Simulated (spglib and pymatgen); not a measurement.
Total pair distribution g(r) of the ideal crystal, all pairs weighted alike, broadened by a Gaussian of σ = 0.08 Å:

```
r (Å) | g(r)
      2.1 |  0.00
      2.2 | # 0.12
      2.3 | ########## 1.67
      2.4 | ############################## 5.17
      2.5 | #################### 3.53
      2.6 | ### 0.57
      2.7 | #### 0.62
      2.8 | ########### 1.93
      2.9 | ######## 1.34
      3.0 | #### 0.70
      3.1 | ############ 1.99
      3.2 | ######### 1.59
      3.3 | ## 0.27
      3.4 |  0.01
      3.5 |  0.00
      3.6 |  0.00
      3.7 |  0.01
      3.8 | # 0.21
      3.9 | #### 0.67
      4.0 | ### 0.50
      4.1 | ##### 0.92
      4.2 | ################ 2.84
      4.3 | ############ 2.00
      4.4 | ## 0.32
      4.5 | ## 0.39
      4.6 | ######### 1.62
      4.7 | ########### 1.98
      4.8 | ############# 2.26
      4.9 | ############## 2.39
      5.0 | ##### 0.78
      5.1 |  0.06
      5.2 |  0.01
      5.3 | # 0.18
      5.4 | ###### 1.06
      5.5 | ######## 1.38
      5.6 | ##### 0.78
      5.7 | ##### 0.85
      5.8 | #### 0.73
      5.9 | ## 0.30
      6.0 | ### 0.48
```

### Question
To which candidate does the pair distribution belong?
A) TbNiC2, Amm2 (No. 38), a = 3.6217 Å, b = 4.4841 Å, c = 5.9937 Å, α = β = γ = 90.00°
B) Tb2Ni2Sn, Immm (No. 71), a = 4.2541 Å, b = 5.6255 Å, c = 8.3016 Å, α = β = γ = 90.00°
C) TbCu2Ni3, P6/mmm (No. 191), a = b = 4.9008 Å, c = 3.9272 Å, α = β = 90.00°, γ = 120.00°

### Answer
C, TbCu2Ni3, P6/mmm (No. 191), a = b = 4.9008 Å, c = 3.9272 Å, α = β = 90.00°, γ = 120.00°

Other candidates: Tb2Ni2Sn, DFT-relaxed, Materials Project mp-1068217; TbNiC2, DFT-relaxed, Materials Project mp-3061.

Coordinates from mp-1217570 of the Materials Project (computed, not measured). (spglib and pymatgen; tolerance 0.01 Å.)
